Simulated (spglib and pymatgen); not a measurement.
Space group F-43m (No. 216); a = b = c = 8.5441 Å, α = β = γ = 90.00°

| atom | site | symmetry | x | y | z |
|---|---|---|---|---|---|
| K | 4d | -43m | 0.7500 | 0.7500 | 0.7500 |
| Rb | 4c | -43m | 0.2500 | 0.2500 | 0.2500 |
| Mn | 4a | -43m | 0.0000 | 0.0000 | 0.0000 |
| F | 24f | 2.mm | 0.0000 | 0.0000 | 0.2165 |

Task: Compute the powder pattern for Mo Kα radiation (λ = 0.71073 Å).

Result: Simulated powder pattern, Mo Kα, λ = 0.71073 Å (kinematic, ideal powder, no thermal factors, no anomalous dispersion; the 30 strongest lines at most, above 1 %, up to 2θ = 45°):

| 2θ (°) | I/Imax (%) | hkl |
|---|---|---|
| 8.26 | 86 | (111) |
| 9.54 | 3.4 | (200) |
| 13.51 | 100 | (220) |
| 15.86 | 26 | (311) |
| 16.57 | 55 | (222) |
| 19.15 | 70 | (400) |
| 20.89 | 7.2 | (331) |
| 21.44 | 4.6 | (420) |
| 23.51 | 37 | (422) |
| 24.96 | 21 | (511)+(333) |
| 27.22 | 40 | (440) |
| 28.49 | 16 | (531) |
| 28.90 | 3.4 | (442)+(600) |
| 30.50 | 25 | (620) |
| 31.65 | 3.4 | (533) |
| 32.03 | 14 | (622) |
| 33.50 | 12 | (444) |
| 34.56 | 11 | (551)+(711) |
| 36.27 | 25 | (642) |
| 37.26 | 6.9 | (553)+(731) |
| 38.87 | 5.0 | (800) |
| 39.81 | 1.0 | (733) |
| 40.12 | 2.7 | (820)+(644) |
| 41.33 | 10 | (660)+(822) |
| 42.22 | 4.8 | (751)+(555) |
| 42.52 | 3.8 | (662) |
| 43.68 | 12 | (840) |
| 44.53 | 4.2 | (911)+(753) |
| 44.82 | 3.5 | (842) |

Coordinates from mp-1223322 of the Materials Project (computed, not measured). By spglib and pymatgen, symprec 0.01 Å.
